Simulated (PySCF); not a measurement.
Constitutional and geometric isomers with formula C2H3NO2. Isolated molecules, 0 K electronic values unless said otherwise. One relaxed conformer stands for each flexible species; it need not be the lowest. Strings in code marks are SMILES.

The vertical ionisation energy (Delta-SCF) from two functionals at the same geometries (PBE0-D4/def2-TZVP), both in PySCF: PBE-D3(BJ)/def2-TZVP and B3LYP-D3(BJ)/def2-TZVP. B3LYP has the VWN-RPA correlation part, as in Gaussian. Delta-SCF ions had no search for a lower state. 

```csv
species,PBE-D3(BJ)/def2-TZVP (eV),B3LYP-D3(BJ)/def2-TZVP (eV)
`O=C=C(N)O`,8.36,8.60
"`O=CNC=O` (O–C–N–C torsion 0°, C–N–C–O torsion 0°)",9.49,9.96
"`O=C/N=C/O` (O–C–N–C torsion 34°, N–C–O–H torsion 2°)",9.86,10.18
```

Over these rows, drawn at random from the members with no instability flagged (it was tested for open shells, ions and some series alone), PBE minus B3LYP-D3(BJ): mean -0.34 eV, from -0.47 eV to -0.24 eV.
